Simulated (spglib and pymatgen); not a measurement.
```cif
data_Co12Cs16F40
_chemical_formula_sum 'Cs16 Co12 F40'
_space_group_name_H-M_alt 'Cmce'
_space_group_IT_number 64
_space_group_name_Hall '-C 2ac 2'
_cell_length_a 6.19131
_cell_length_b 14.43009
_cell_length_c 13.80304
_cell_angle_alpha 90.000
_cell_angle_beta 90.000
_cell_angle_gamma 90.000
loop_
_space_group_symop_operation_xyz
  'x, y, z'
  '-x, -y, -z'
  '-x+1/2, -y, z+1/2'
  'x+1/2, y, -z+1/2'
  'x, -y, -z'
  '-x, y, z'
  '-x+1/2, y, -z+1/2'
  'x+1/2, -y, z+1/2'
  'x+1/2, y+1/2, z'
  '-x+1/2, -y+1/2, -z'
  '-x, -y+1/2, z+1/2'
  'x, y+1/2, -z+1/2'
  'x+1/2, -y+1/2, -z'
  '-x+1/2, y+1/2, z'
  '-x, y+1/2, -z+1/2'
  'x, -y+1/2, z+1/2'
loop_
_atom_site_label
_atom_site_type_symbol
_atom_site_symmetry_multiplicity
_atom_site_Wyckoff_symbol
_atom_site_fract_x
_atom_site_fract_y
_atom_site_fract_z
_atom_site_occupancy
Cs1 Cs 8 f 0.00000 0.45630 0.13900 1
Cs2 Cs 8 f 0.00000 0.25590 0.38850 1
Co1 Co 4 a 0.00000 0.00000 0.00000 1
Co2 Co 8 f 0.00000 0.11880 0.15200 1
F1 F 8 e 0.25000 0.11390 0.25000 1
F2 F 8 f 0.00000 0.25280 0.14680 1
F3 F 8 f 0.00000 0.47370 0.35410 1
F4 F 16 g 0.21590 0.10060 0.03650 1
```

Question: Treat the ions as point charges Cs +1, Co +2, F -1: what are the Madelung potentials and the lattice sum per formula unit?

Answer: Ewald energy -134.95 eV per Cs4Co3F10 (-13021 kJ/mol). Potentials: Cs (8f at 0.000, 0.456, 0.139) -8.62 V, Cs (8f at 0.000, 0.256, 0.388) -8.77 V, Co (4a) -19.81 V, Co (8f) -21.10 V, F (8e) 11.15 V, F (8f at 0.000, 0.253, 0.147) 9.57 V, F (8f at 0.000, 0.474, 0.354) 11.80 V, F (16g) 11.52 V (zero of potential: the cell average). This is the point-charge term alone, without repulsion, polarisation or covalency.

Coordinates from mp-1196471 of the Materials Project (computed, not measured). Worked out with spglib and pymatgen to 0.01 Å.
